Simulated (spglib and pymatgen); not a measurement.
YbAgGe: one structure

```cif
data_Ag3Ge3Yb3
_chemical_formula_sum 'Yb3 Ag3 Ge3'
_space_group_name_H-M_alt 'P-62m'
_space_group_IT_number 189
_space_group_name_Hall 'P -6 -2'
_cell_length_a 7.08662
_cell_length_b 7.08662
_cell_length_c 4.41291
_cell_angle_alpha 90.000
_cell_angle_beta 90.000
_cell_angle_gamma 120.000
loop_
_atom_site_label
_atom_site_type_symbol
_atom_site_symmetry_multiplicity
_atom_site_Wyckoff_symbol
_atom_site_fract_x
_atom_site_fract_y
_atom_site_fract_z
_atom_site_occupancy
Yb1 Yb 3 f 0.00000 0.57380 0.00000 1
Ag1 Ag 3 g 0.75654 0.75654 0.50000 1
Ge1 Ge 1 a 0.00000 0.00000 0.00000 1
Ge2 Ge 2 d 0.33333 0.66667 0.50000 1
```

Question: List the strongest reflections for Co Kα radiation (λ = 1.79026 Å).

Answer: Simulated powder pattern, Co Kα, λ = 1.79026 Å (kinematic, ideal powder, no thermal factors, no anomalous dispersion; the 30 strongest lines at most, above 1 %, up to 2θ = 90°):

```tsv
2θ (°)	d (Å)	I/Imax (%)	hkl
23.41	4.413	1.6	(0001)
28.94	3.583	7.1	(1 0 -1 1)
29.27	3.543	3.6	(1 1 -2 0)
33.92	3.069	15	(2 0 -2 0)
37.81	2.763	91	(1 1 -2 1)
41.62	2.519	100	(2 0 -2 1)
45.40	2.320	49	(2 1 -3 0)
47.87	2.206	32	(0002)
51.69	2.053	9.0	(2 1 -3 1)
51.90	2.046	11	(3 0 -3 0)
57.10	1.873	1.5	(1 1 -2 2)
59.96	1.791	6.6	(2 0 -2 2)
60.70	1.772	4.0	(2 2 -4 0)
63.46	1.702	13	(3 1 -4 0)
65.97	1.644	2.9	(2 2 -4 1)
68.10	1.599	30	(2 1 -3 2)
68.62	1.588	26	(3 1 -4 1)
71.38	1.534	4.1	(4 0 -4 0)
73.27	1.500	8.4	(3 0 -3 2)
80.78	1.381	3.7	(2 2 -4 2)
82.43	1.359	10	(1 1 -2 3)
83.24	1.348	13	(3 1 -4 2)
83.72	1.341	20	(3 2 -5 1)
83.88	1.339	3.9	(4 1 -5 0)
84.88	1.326	14	(2 0 -2 3)
88.61	1.282	8.8	(4 1 -5 1)
```

Coordinates from mp-9776 of the Materials Project (computed, not measured). By spglib and pymatgen, symprec 0.01 Å.
